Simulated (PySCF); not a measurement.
Pb(I)(NH2), H₂INPb, SMILES [Pb]([NH2])[I], singlet, B3LYP/def2-SVP optimised geometry. Atoms within 1.6 Å of the plane z = 0.0 Å (x, y, z in Å): Pb1 (-1.24, -1.02, 0.00), I2 (-1.49, 1.86, 0.00), N3 (0.91, -1.02, 0.00), H4 (1.48, -0.18, -0.02), H5 (1.49, -1.86, -0.02).

Method: PySCF 2.14.0 with B3LYP/def2-TZVP, def2 effective core potentials past Kr. The core electrons that the potentials of I, Pb replace are not part of the density. Cells within 0.4 Å of a nucleus heavier than hydrogen are left out (blank, or x).

Map of the log10 of the electron density (e/bohr³), floored at −4 on the plane z = 0.0 Å:

```
|0001112222222211100000000000000|
|0011223333333322110000000000000|
|0112233444444332211000000000000|
|0122344555555443221000000000000|
|1223445566665544322100000000000|
|1233456667766554332100000000000|
|1234556788877654432110000000000|
|223456679xx97655432110000000000|
|22345668xxx97665432210000000000|
|223456679xx97655432210000000000|
|2234556789987655432211100000000|
|1234456677776654432222211000000|
|1233455666666554333333321100000|
|1223445556655544334444432100000|
|1123344555655544445555543210000|
|0122344566666554556677643210000|
|0122345667777655566777654210000|
|0123445678998766677777654320000|
|0123456789xx986678xx77654321000|
|012345678xxx98667xxx77654211000|
|0123456789xx976677xx77654321000|
|0123445678988766677777654320000|
|0123345567776655566777654210000|
|0112344556665544455666543210000|
|0012234445555443344555443210000|
|0011223344444333233444332100000|
|0001122333333222222233221000000|
|0000112222222211111122110000000|
|0000001111111110000000000000000|
|0000000011110000000000000000000|
|0000000000000000000000000000000|
```
Scale: ten equal steps from -4.00 (start of '0') to 0.506 (end of '9'), in the order '0123456789'; x runs from -4.00 to 4.00, y from -4.00 (bottom) to 4.00 (top).
